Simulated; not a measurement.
**Si2MoN4 (MoSi2N4 type monolayer): converging the G0W0 gap**

Wanted: a G0W0 gap for Si2MoN4 (MoSi2N4 type monolayer) that is converged in bands and cutoff, or an estimate of the limit.

Calculated with an electronic-structure code; G0W0 on PBEsol, plane waves, PAW; PAW set soft_1.

### Step 1. The starting structure

The cell holds 7 atoms: 1 Mo, 4 N and 2 Si. Cell: a = 2.878 Å, b = 2.878 Å, c = 37.100 Å, α = 90.0°, β = 90.0°, γ = 120.0°. It derives from Mo1N4Si2. Vacuum lies along c.

Structure file:

```xyz
7
Lattice="2.8780 0.0000 0.0000 -1.4390 2.4925 0.0000 0.0000 0.0000 37.1000" Properties=species:S:1:pos:R:3
Mo    0.0000    0.0000   18.5500
N     0.0000    1.6616   19.7840
N     0.0000    1.6616   17.3160
Si    0.0000    1.6616   21.5192
Si    0.0000    1.6616   15.5808
N     1.4390    0.8308   22.0309
N     1.4390    0.8308   15.0691
```

The structure was relaxed with PBEsol-D3(BJ). The runs that relaxed it are not among those shown. The Coulomb interaction is cut off across the vacuum.

### Step 2. 130 empty bands, screening to 36 eV

G0W0 replaces the xc potential by the self-energy, built once from these orbitals. Only a window of levels is corrected, while the sums run over the empty bands that the input names. This step takes PAW set soft_1 files.

input.yaml reads:

```yaml
crystal:
  lattice:
    - [2.8780340229, 0.0, 0.0]
    - [-1.4390170115, 2.4924505768, 0.0]
    - [0.0, 0.0, 37.1]
  atoms:
    - { symbol: Mo, position: [0.0, 0.0, 0.5] }
    - { symbol: "N", position: [0.3333333333, 0.6666666667, 0.5332612056] }
    - { symbol: "N", position: [0.3333333333, 0.6666666667, 0.4667387944] }
    - { symbol: Si, position: [0.3333333333, 0.6666666667, 0.5800318078] }
    - { symbol: Si, position: [0.3333333333, 0.6666666667, 0.4199681922] }
    - { symbol: "N", position: [0.6666666667, 0.3333333333, 0.593824925] }
    - { symbol: "N", position: [0.6666666667, 0.3333333333, 0.406175075] }
  periodic: [true, true, false]
kpoints:
  mp_grid: { grid: [9, 9, 1] }
hamiltonian:
  xc: pbesol
  pseudopotentials: { kind: paw, paw: { folder: soft_1 }, xc_functional: pbe }
scf:
  occupations: { method: fixed }
gw:
  n_empty_bands: 130
  ecut_chi: 36
  qp_bands: [v2, c2]
  qp_kpoints: band_edges
  screening: { model: contour_deformation }
```

Run with:

```bash
> dft run input.yaml --threads 2 --pin off --max-ram 92160MiB --backend cuda --events-out ev --progress --plain --runs-dir out --devices 1 --max-vram 13GiB
```

Numbers of over 12 decimals in the logs are rounded to 6 here.

Log:

```text
GPUs: using 1 of 1 available (devices: 1).
Engine: dft, x86_64-unknown-linux-gnu
Pseudopotentials: kind: paw
Pseudopotential: Mo, paw, valence charge 14, recommended cutoff 420 eV (normal), soft_1/Mo.paw
Pseudopotential: N, paw, valence charge 5, recommended cutoff 420 eV (normal), soft_1/N.paw
Pseudopotential: Si, paw, valence charge 4, recommended cutoff 420 eV (normal), soft_1/Si.paw
Functional definition: PBEsol
  exchange = pbesol_x
  correlation = pbesol_c
device memory: the entry about to start is reckoned to put 1.6 GiB on a device that reports 44.9 GiB free (of which the cap on the GPU budget leaves the run 13.0 GiB)
GPU FFT provider: cuFFT
GPU libraries: cuBLAS 13.8.2, cuFFT 12.4.0, cuSOLVER 12.3.4
Crystal: 7 atoms, lattice volume = 266.132 Å³
Basis set: ecut = 420 eV, 5223 PW (Γ)
Bands: 28, of which v1, the nominal top of the filled ones, is band 21 counted from 1 (20 counted from 0)
Symmetry: 12 space group operations
Space group: P-6m2 (ITA 187), of the structure as read, at distance tolerance 6.4e-5 Å
k-points: 12 of 81 (time reversal used)
Non-local potential: Mo, projectors of the file, l = 0: 3, l = 1: 2, l = 2: 2, l = 3: 1
Non-local potential: N, projectors of the file, l = 0: 2, l = 1: 2, l = 2: 1
Non-local potential: Si, projectors of the file, l = 0: 2, l = 1: 2, l = 2: 1
PAW form: soft (Blöchl's): semilocal exchange-correlation on the pseudo side does not see the compensation charge
PAW frozen core: Mo, regenerated for the run's functional, and the local potential with it (the file was generated under x = pbe(κ = 0.804, μ = 0.219515), c = pbe(β = 0.066725))
PAW frozen core: N, regenerated for the run's functional, and the local potential with it (the file was generated under x = pbe(κ = 0.804, μ = 0.219515), c = pbe(β = 0.066725))
PAW frozen core: Si, regenerated for the run's functional, and the local potential with it (the file was generated under x = pbe(κ = 0.804, μ = 0.219515), c = pbe(β = 0.066725))
PAW one-centre angular grid: Mo, 590 points (default); XC on 64 Gauss nodes
PAW one-centre angular grid: N, 110 points (default); XC on 64 Gauss nodes
PAW one-centre angular grid: Si, 110 points (default); XC on 64 Gauss nodes
Initial density: superposition of atomic densities (neutral atoms: chi_scale 0, normalization atom)
Initial wavefunctions: pseudopotential atomic-orbital guess
GPU buffer pool allocated for 100000 grid points (all kernels)
GPU transforms: local potential and band sums: pruned to the plane-wave sphere, on 20×20×250
Functional: x = pbesol(κ = 0.804, μ = 0.123457), c = pbesol(β = 0.046)
SCF iter   1: F=—  HF=-7671.174747 eV  |F-HF|=—  |Δ(HF+E_count)|=         —  Δρ=1.04e-1  dr2=3.38e1  ethr=3.10e-3  ⟨swp⟩=8.3  Hψ=2339  notcnv=0  defer=58
preconditioner: auto → Resta (q_TF=auto, 2.006 Å⁻¹)  ε∞=1.9  [insulator: Δε(μ)=2.079 eV  Ē_g=13.799 eV  n_scr=22 (ndim 8)  ℏωp=13.3 eV  f_vac=0.710  ε∞_Penn≈1.9  vacuum switching on, ρ_ref=1.4e-2 e/Å³]
SCF iter   2: F=—  HF=-7664.553357 eV  |F-HF|=—  |Δ(HF+E_count)|=    6.62e0  Δρ=6.53e-2  dr2=1.76e1  ethr=3.10e-3  ⟨swp⟩=6.8  Hψ=1442  notcnv=0  defer=54
SCF iter   3: F=—  HF=-7662.256178 eV  |F-HF|=—  |Δ(HF+E_count)|=    2.30e0  Δρ=2.30e-2  dr2=1.65e0  ethr=3.10e-3  ⟨swp⟩=5.2  Hψ=990  notcnv=0  defer=52
SCF iter   4: F=—  HF=-7661.936286 eV  |F-HF|=—  |Δ(HF+E_count)|=   3.20e-1  Δρ=1.05e-2  dr2=1.72e-1  ethr=3.10e-3  ⟨swp⟩=2.8  Hψ=611  notcnv=0  defer=55
SCF iter   5: F=—  HF=-7661.943594 eV  |F-HF|=—  |Δ(HF+E_count)|=   7.31e-3  Δρ=4.61e-3  dr2=7.88e-2  ethr=4.09e-4  ⟨swp⟩=3.1  Hψ=826  notcnv=0  defer=59
SCF iter   6: F=—  HF=-7661.930412 eV  |F-HF|=—  |Δ(HF+E_count)|=   1.32e-2  Δρ=2.29e-3  dr2=1.95e-2  ethr=1.88e-4  ⟨swp⟩=2.7  Hψ=512  notcnv=0  defer=60
SCF iter   7: F=—  HF=-7661.928497 eV  |F-HF|=—  |Δ(HF+E_count)|=   1.91e-3  Δρ=5.60e-4  dr2=8.55e-4  ethr=4.64e-5  ⟨swp⟩=3.2  Hψ=650  notcnv=0  defer=60
SCF iter   8: F=—  HF=-7661.928159 eV  |F-HF|=—  |Δ(HF+E_count)|=   3.38e-4  Δρ=1.71e-4  dr2=4.10e-5  ethr=2.04e-6  ⟨swp⟩=4.0  Hψ=863  notcnv=0  defer=60
SCF iter   9: F=—  HF=-7661.928170 eV  |F-HF|=—  |Δ(HF+E_count)|=   1.04e-5  Δρ=9.77e-5  dr2=5.48e-5  ethr=9.76e-8  ⟨swp⟩=3.5  Hψ=773  notcnv=0  defer=59
SCF iter  10: F=—  HF=-7661.928161 eV  |F-HF|=—  |Δ(HF+E_count)|=   8.47e-6  Δρ=1.77e-5  dr2=1.28e-6  ethr=9.76e-8  ⟨swp⟩=3.2  Hψ=587  notcnv=0  defer=59
SCF iter  11: F=-7661.928161 eV  HF=-7661.928161 eV  |F-HF|=4.60e-8  |Δ(HF+E_count)|=   1.64e-7  Δρ=4.60e-6  dr2=5.62e-8  ethr=2.38e-10  ⟨swp⟩=22.3  Hψ=3081  notcnv=0
SCF 1 converged in 11 iterations: F = -7661.928161 eV  dr2 = 5.62e-8
  greatest PAW one-centre occupation: 0.999 electrons in one spin orbital (limit 2), on the Mo atom at site 0 (counted from 0), in its partial waves of l = 0
device memory: the entry about to start is reckoned to put 1.7 GiB (of the 1.8 GiB reckoned in all, the device holds 0.1 GiB already) on a device that reports 44.9 GiB free (of which the cap on the GPU budget leaves the run 12.9 GiB)
NSCF: frozen V_eff on 12 k-points, pencils in batches of 32, up to order 112
the band table was solved once the SCF had ended and its energy, with any forces and stress, was formed, with the checks that follow a solve (2475 applications of the Hamiltonian). They found nothing against the state; the energy, forces and stress were not computed again (output.eigenvalues in the input reference)
device memory: the entry about to start is reckoned to put 3.1 GiB on a device that reports 45.9 GiB free (of which the cap on the GPU budget leaves the run 13.0 GiB)
NSCF: frozen V_eff on 12 k-points
G₀W₀ screening: q 1/12
[... further progress lines ...]
device memory: the entry about to start is reckoned to put 0.7 GiB on a device that reports 60.1 GiB free (of which the cap on the GPU budget leaves the run 13.0 GiB)
NSCF: frozen V_eff on 1 k-points
SCF converged after 11 iterations
Free energy (F): -7661.928161 eV
Harris-Foulkes:  -7661.928161 eV  (|F-HF|=4.60e-8)
Internal energy: -7661.928161 eV  (E = F + TS)
E sigma→0 (E₀):  -7661.928161 eV
Fermi energy:    -5.413497 eV
--- Per-component energies (eV) ---
  E_band       = -818.449016
  E_kinetic    = 1037.945133
  E_local      = -150279.859329  (includes V_loc(G=0)·N_el)
  E_nonlocal   = 331.488343
  E_hartree    = 74479.726476
  E_xc         = -528.161896
  E_vxc        = -622.026210  (∫ρ·V_xc dr)
  E_paw        = -4643.122724  (= ΣΔE_a)
  E_vpaw       = -245.426483  (= ΣTr[D̂ρ^β])
  E_aug_tail   = 0.003463  (compensation charges beyond the density's cutoff)
  E_ewald      = 71939.667556
  E_core_change = 0.384817  (= ΣΔE_core)
  E_smearing   = -0.000000  (= −TS)
  E_closure    = 0.000000  (closes the sum)
  Σ components = -7661.928161   (vs F -7661.928161, Δ=0.00e0)
--- Band table (eV; the first three rows and the last of 12) ---
  k-point 0: bands = [... 17 lower, -8.0667, -8.0667, -7.7985, -5.4135, -2.5554, -2.5554, -2.2551, -2.2551, ... 3 higher]
  k-point 1: bands = [... 17 lower, -8.3324, -8.3036, -7.5920, -5.6817, -2.7312, -2.6005, -2.3277, -1.9201, ... 3 higher]
  k-point 2: bands = [... 17 lower, -8.7345, -8.6493, -7.7258, -6.4324, -2.6586, -2.6445, -2.0435, -1.2106, ... 3 higher]
  k-point 11: bands = [... 17 lower, -8.5203, -8.0705, -7.6991, -5.7794, -3.6345, -1.2160, -0.3811, -0.2492, ... 3 higher]
  ° read free of the cell's end (the report's vacuum.weakly_bound_levels)
--- G₀W₀: contour deformation, 6 samples at zero and on the imaginary axis and 2 off it, 81 q-points, 130 empty bands' worth ---
  eigenvalues of the whole cell's RPA ε∞ on this k-mesh (on a slab, of 1 + 4πα/V) = 1.2059, 3.1414, 3.1414; static W/v taken at q = 0 is 0.501336
  gw.qp_kpoints: band_edges: 9 of 12 stored k-points solved, in 1 pass; an edge of the gap read off the rows below is read off those points alone
    valence top: of the k-points left out ik 7 came nearest to being solved in a further pass, in band 21 (counted from 1, as in the quasiparticle table): it holds the edge there only if its correction is more favourable than any solved in that band by at least 1.099 eV; those differ by 0.279 eV
    conduction bottom: of the k-points left out ik 9 came nearest to being solved in a further pass, in band 22 (counted from 1, as in the quasiparticle table): it holds the edge there only if its correction is more favourable than any solved in that band by at least 0.728 eV; those differ by 0.339 eV
  `?` marks the rows in doubt; gw_qp.tsv's column doubts and the gw_qp event give each row's grounds
    ik  band        ε_KS         Σx   Σc(E_QP)       V_xc       Z   E_QP_lin       E_QP  E_QP is
     0    20     -7.7985   -21.1888     3.6979   -17.3097  0.7680    -7.9802    -7.9796  root
     0    21     -5.4135   -20.9623     1.5338   -19.9473  0.7697    -4.8978    -4.8946  root
     0    22     -2.5554   -15.1892    -3.5036   -20.2128  0.7621    -0.9678    -1.0355  root
     0    23     -2.5554   -15.1892    -3.5036   -20.2128  0.7621    -0.9678    -1.0355  root
     1    20     -7.5920   -21.6607     3.6796   -17.9531  0.7684    -7.6201    -7.6201  root
     1    21     -5.6817   -21.0437     1.7314   -19.8173  0.7670    -5.1799    -5.1767  root
     1    22     -2.7312   -14.4920    -3.4997   -19.4341  0.7706    -1.2349    -1.2888  root
     1    23     -2.6005   -15.3018    -3.5269   -20.3525  0.7625    -1.0093    -1.0766  root
     2    20     -7.7258   -21.4282     3.7140   -17.6155  0.7660    -7.8247    -7.8244  root
     2    21     -6.4324   -20.6291     1.9185   -19.1592  0.7608    -5.9868    -5.9837  root
     2    22     -2.6586   -15.6201    -3.6605   -20.8247  0.7626    -1.0454    -1.1145  root
     2    23     -2.6445   -14.7526    -3.5489   -19.7453  0.7689    -1.1443    -1.2006  root
     3    20     -7.6423   -21.2791     3.7195   -17.3681  0.7666    -7.8345    -7.8338  root
     3    21     -6.7287   -20.2819     2.0273   -18.6185  0.7619    -6.3670    -6.3648  root
     3    22     -2.5361   -16.2752    -3.9863   -21.8565  0.7591    -0.8597    -0.9412  root
     3    23     -2.5032   -14.2002    -3.7912   -19.4530  0.7688    -0.9801    -1.0416  root
     4    20     -7.4272   -21.3982     3.7668   -17.4028  0.7681    -7.6568    -7.6559  root
     4    21     -6.5271   -20.1439     1.9836   -18.4893  0.7687    -6.1997    -6.1981  root
     4    22     -2.9707    -8.7593    -3.9355   -13.9503  0.8038    -1.6835    -1.7151  root
     4    23     -2.5206   -10.0981    -3.9833   -15.4538  0.7914    -1.1027    -1.1482  root
     5    20     -7.5876   -21.8279     3.6939   -18.1573  0.7669    -7.5643    -7.5643  root
     5    21     -6.2142   -20.8684     1.9044   -19.4331  0.7625    -5.7483    -5.7451  root
     5    22     -2.7636   -14.8965    -3.5114   -19.8705  0.7690    -1.2450    -1.3010  root
     5    23     -2.5606   -15.3776    -3.6227   -20.5114  0.7628    -0.9822    -1.0495  root
     8    20     -7.4194   -21.5519     3.7980   -17.5412  0.7678    -7.6329    -7.6321  root
     8    21     -6.3224   -20.6833     1.9534   -19.1548  0.7684    -5.9000    -5.8975  root
     8    22     -2.6314   -16.9112    -3.8204   -22.3092  0.7558    -0.9740    -1.0538  root
     8    23     -2.4141    -9.2974    -4.0628   -14.6713  0.7965    -1.0643    -1.1030  root
    10    20     -7.7648   -21.4234     3.8336   -17.3248  0.7641    -8.0311    -8.0298  root
    10    21     -6.1560   -20.9052     1.7447   -19.6868  0.7676    -5.6333    -5.6297  root
    10    22     -3.1103   -17.1830    -3.2401   -21.9550  0.7616    -1.5160    -1.5784  root
    10    23     -1.4021   -16.0462    -4.6678   -22.2596  0.7422     0.2479     0.1435  root ?
    11    20     -7.6991   -21.0089     3.4990   -17.2421  0.7666    -7.9683    -7.9669  root
    11    21     -5.7794   -20.8284     1.4075   -20.0292  0.7714    -5.1752    -5.1711  root
    11    22     -3.6345   -17.2571    -2.8290   -21.5794  0.7665    -2.0890    -2.1413  root
    11    23     -1.2160   -15.9686    -4.7531   -22.2394  0.7397     0.4035     0.3017  root ?
```

It took 23 s on 1 × NVIDIA H100 80GB HBM3 (shared by 6 runs) with 2 threads of AMD EPYC 7R13 (Zen 3), shared host; peak memory 1.3 GiB.

Numbers from this step:

```yaml
bands_summed: 151
plane_waves_in_the_screening_matrix: 163
q_points_in_the_mesh: 81
g0w0_gap_on_the_mesh: 2.753 eV
k_of_the_valence_top: 0, 0, 0
k_of_the_conduction_bottom: 0.3333, 0.3333, 0
starting_gap_on_the_mesh: 1.779 eV
z_at_the_valence_top: 0.7697
z_at_the_conduction_bottom: 0.7665
least_direct_g0w0_gap_on_the_computed_points: 3.030 eV
```

The gap on the mesh goes from 1.78 eV to 2.75 eV, a correction of +0.97 eV. Between the two edge states, bare exchange in place of the xc potential would open the gap by 5.34 eV, and correlation takes back 4.36 eV.

### Step 3. 316 empty bands, screening to 65 eV

Bands and screening cutoff are moved together, since each hides the error of the other.

input.yaml: that of step 2 with these lines changed.

```diff
@@ -21,5 +21,6 @@
   occupations: { method: fixed }
+  convergence: { dr2_threshold: 1.0e-10 }
 gw:
-  n_empty_bands: 130
-  ecut_chi: 36
+  n_empty_bands: 316
+  ecut_chi: 65.0
   qp_bands: [v2, c2]
```

Log:

```text
GPUs: using 1 of 1 available (devices: 1).
[...]
GPU FFT provider: cuFFT
GPU libraries: cuBLAS 13.8.2, cuFFT 12.4.0, cuSOLVER 12.3.4
Crystal: 7 atoms, lattice volume = 266.132 Å³
Basis set: ecut = 420 eV, 5223 PW (Γ)
Bands: 28, of which v1, the nominal top of the filled ones, is band 21 counted from 1 (20 counted from 0)
Symmetry: 12 space group operations
[...]
k-points: 12 of 81 (time reversal used)
[...]
GPU buffer pool allocated for 100000 grid points (all kernels)
[...]
SCF iter   1: F=—  HF=-7671.174747 eV  |F-HF|=—  |Δ(HF+E_count)|=         —  Δρ=1.04e-1  dr2=3.38e1  ethr=3.10e-3  ⟨swp⟩=8.3  Hψ=2339  notcnv=0  defer=58
[...]
SCF iter  14: F=-7661.928161 eV  HF=-7661.928161 eV  |F-HF|=7.19e-11  |Δ(HF+E_count)|=  5.13e-10  Δρ=9.60e-8  dr2=2.60e-11  ethr=1.00e-12  ⟨swp⟩=22.2  Hψ=2841  notcnv=0
SCF 1 converged in 14 iterations: F = -7661.928161 eV  dr2 = 2.60e-11
[...]
NSCF: frozen V_eff on 12 k-points, pencils in batches of 32, up to order 112
[...]
NSCF: frozen V_eff on 12 k-points
G₀W₀ screening: q 1/12
[... further progress lines ...]
[...]
SCF converged after 14 iterations
Free energy (F): -7661.928161 eV
[...]
Internal energy: -7661.928161 eV  (E = F + TS)
E sigma→0 (E₀):  -7661.928161 eV
Fermi energy:    -5.413281 eV
[...]
--- Band table (eV; the first three rows and the last of 12) ---
  k-point 0: bands = [... 17 lower, -8.0665, -8.0665, -7.7984, -5.4133, -2.5552, -2.5552, -2.2549, -2.2549, ... 3 higher]
  k-point 1: bands = [... 17 lower, -8.3322, -8.3034, -7.5919, -5.6815, -2.7310, -2.6003, -2.3275, -1.9199, ... 3 higher]
  k-point 2: bands = [... 17 lower, -8.7344, -8.6491, -7.7256, -6.4322, -2.6584, -2.6442, -2.0433, -1.2104, ... 3 higher]
  k-point 11: bands = [... 17 lower, -8.5201, -8.0704, -7.6990, -5.7792, -3.6343, -1.2158, -0.3809, -0.2489, ... 3 higher]
  ° read free of the cell's end (the report's vacuum.weakly_bound_levels)
[...]
bands read: the sum over 337 bands ends inside a degenerate multiplet in 1 slot, whose members it reads at an even weight; the widest, k=0: bands 337 to 338 (counted from 1) at 1/2 each
[...]
0    20     -7.7984   -21.1889     3.5211   -17.3098  0.7602    -8.1588    -8.1564  root
     0    21     -5.4133   -20.9622     1.2004   -19.9473  0.7621    -5.2282    -5.2278  root
     0    22     -2.5552   -15.1892    -3.8583   -20.2128  0.7532    -1.3578    -1.3900  root
     0    23     -2.5552   -15.1892    -3.8583   -20.2128  0.7532    -1.3578    -1.3900  root
     1    20     -7.5919   -21.6609     3.4750   -17.9532  0.7600    -7.8256    -7.8246  root
     1    21     -5.6815   -21.0436     1.3937   -19.8173  0.7595    -5.5145    -5.5141  root
     1    22     -2.7310   -14.4920    -3.8257   -19.4341  0.7623    -1.5874    -1.6146  root
     1    23     -2.6003   -15.3018    -3.8855   -20.3526  0.7537    -1.4031    -1.4350  root
[...]
11    20     -7.6990   -21.0090     3.2692   -17.2421  0.7589    -8.2015    -8.1966  root
    11    21     -5.7792   -20.8284     1.0468   -20.0292  0.7631    -5.5323    -5.5315  root
    11    22     -3.6343   -17.2570    -3.2184   -21.5794  0.7586    -2.5081    -2.5304  root
    11    23     -1.2158   -15.9685    -5.1106   -22.2393  0.7325    -0.0050    -0.0556  root
```

The job ended after 60 s (1 × NVIDIA H100 80GB HBM3 (shared by 6 runs) with 2 threads; peak memory 1.7 GiB).

This step gave:

```
bands summed                                 : 337
plane waves in the screening matrix          : 283
q-points in the mesh                         : 81
G0W0 gap on the mesh                         : 2.697 eV
k of the valence top                         : 0, 0, 0
k of the conduction bottom                   : 0.3333, 0.3333, 0
starting gap on the mesh                     : 1.779 eV
Z at the valence top                         : 0.7621
Z at the conduction bottom                   : 0.7586
least direct G0W0 gap on the computed points : 3.001 eV
```

Against the run with 9×9×1 mesh, 130 empty bands, screening to 36 eV, PAW set soft_1 files, the gap moves by −0.06 eV.

### Step 4. Convergence and cost

Times are wall times on 1 × NVIDIA H100 80GB HBM3 (shared by 6 runs) with 2 threads of AMD EPYC 7R13 (Zen 3), shared host, good to a factor of about two.

```csv
mesh,files,frequency,bands summed,cutoff (eV),start (eV),G0W0 (eV),time,host memory (GiB)
9×9×1,PAW set soft_1,contour deformation,151,36,1.779,2.753,23 s,1.3
9×9×1,PAW set soft_1,contour deformation,337,65,1.779,2.697,60 s,1.7
```

How the two edges are built up, in eV (the quasiparticle level is the starting level plus Σx plus Σc less Vxc):

```csv
run,edge,start,Σx,Σc,Vxc,Z,QP
151 bands,valence top,-5.41,-20.96,1.53,-19.95,0.77,-4.89
151 bands,conduction bottom,-3.63,-17.26,-2.83,-21.58,0.77,-2.14
337 bands,valence top,-5.41,-20.96,1.20,-19.95,0.76,-5.23
337 bands,conduction bottom,-3.63,-17.26,-3.22,-21.58,0.76,-2.53
```

### Step 5. Outcome

```
151 bands, 36 eV                    : 2.753 eV
337 bands, 65 eV                    : 2.697 eV
estimated limit in bands and cutoff : 2.65 eV
mesh and start                      : 9×9×1, PBEsol
```

A line in one over the bands through the two rungs gives 2.65 eV, −0.05 eV from the top rung; with two points alone it is an unchecked estimate. The rungs stand 0.10 eV (151 bands) and 0.05 eV (337 bands) from it. From 151 to 337 bands the gap moves by −0.06 eV while the time grows 2.6-fold. Σc changes by −0.33 eV at the valence top and −0.39 eV at the conduction bottom, so the levels themselves move more than the gap between them. The mesh in the plane is coarse for a sheet; gap and any exciton binding can still move on denser ones. The many-body steps are scalar-relativistic: spin-orbit coupling is not in them.

[Paths, hosts, dates, memory and timing lines, banners, echoed tables and standing remarks are left out of the program output.]

[Logs are printed without paths, hosts, clocks, repeated set-up lines and the standing remarks that a program may print on its own settings, such as how far it seeks lower states.]

[Runs of the session that timed out or met a known fault of the program may be left out.]

[Cells called generated may have been cut or substituted from an entry of the Crystallography Open Database or the Materials Project.]

[Hosts, paths, dates, database ids (printed as entryN), source tags and the programs' standing remarks are cut or masked in the printed files.]
